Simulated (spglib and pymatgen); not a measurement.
Film: Mn2FeWO6, R3, hexagonal axes (No. 146), a = b = 5.3523 Å, c = 14.2427 Å, α = β = 90.00°, γ = 120.00°.

Substrate: Si, Fd-3m, origin choice 1 (No. 227), a = b = c = 5.4437 Å, α = β = γ = 90.00°; face (110).

Find a small coincidence cell for low-index faces of Mn2FeWO6 on Si (110), and its misfit.

This is not unique; one that fits is lattice matching after Zur and McGill, cells up to 250 Å², about 3 % in length and 1 % in angle, strain as put on the film; geometry alone, chemistry at the interface ignored.

```
film face  film meshes  substrate meshes  area (Å²)  side 1 (Å)  side 2 (Å)  angle (°)  strain 1 (%)  strain 2 (%)
---------  -----------  ----------------  ---------  ----------  ----------  ---------  ------------  ------------
(001)             none                 –          –           –           –          –             –             –
(100)                3                11      230.5        5.44       42.34       90.0          +1.7          -0.9
(110)                5                11      230.5        9.43       24.65       82.7          +1.7          +3.0
(012)                2                 3       62.9        5.44       11.55       90.0          +1.7          +1.9
```

Si: Structure: Materials Project mp-149, relaxed with DFT.

Structure: Materials Project mp-1078277, relaxed with DFT. By spglib and pymatgen, symprec 0.01 Å.
